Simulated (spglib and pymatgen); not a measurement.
Space group Cmce (No. 64); a = 6.0173 Å, b = 14.8350 Å, c = 7.8825 Å, α = 90.00°, β = 90.00°, γ = 90.00°

```
atom  site  symmetry       x       y       z
----  ----  --------  ------  ------  ------
Ho      8f       m..  0.0000  0.3865  0.0824
Al      4a     2/m..  0.0000  0.0000  0.0000
Al      8e       .2.  0.2500  0.2179  0.2500
Ge      8e       .2.  0.2500  0.0471  0.2500
Ge      8f       m..  0.0000  0.3156  0.4494
```

**Question.** List the spots of the zero-order Laue zone for the beam along [010].

**Answer.** one of each Friedel pair, out to 0.71 1/Å (kinematic intensities, thin crystal, no double diffraction; above 0.5 % of the strongest):

```json
[
 {"hkl": "002", "g (1/Å)": "0.254", "d (Å)": "3.941", "I (%)": "2.0"},
 {"hkl": "200", "g (1/Å)": "0.332", "d (Å)": "3.009", "I (%)": "22"},
 {"hkl": "202", "g (1/Å)": "0.418", "d (Å)": "2.391", "I (%)": "100"},
 {"hkl": "2 0 -2", "g (1/Å)": "0.418", "d (Å)": "2.391", "I (%)": "100"},
 {"hkl": "004", "g (1/Å)": "0.507", "d (Å)": "1.971", "I (%)": "8.7"},
 {"hkl": "204", "g (1/Å)": "0.607", "d (Å)": "1.648", "I (%)": "13"},
 {"hkl": "2 0 -4", "g (1/Å)": "0.607", "d (Å)": "1.648", "I (%)": "13"},
 {"hkl": "400", "g (1/Å)": "0.665", "d (Å)": "1.504", "I (%)": "67"},
 {"hkl": "402", "g (1/Å)": "0.712", "d (Å)": "1.405", "I (%)": "0.7"},
 {"hkl": "4 0 -2", "g (1/Å)": "0.712", "d (Å)": "1.405", "I (%)": "0.7"}
]
```

Coordinates from mp-1188696 of the Materials Project (computed, not measured). (spglib and pymatgen; tolerance 0.01 Å.)
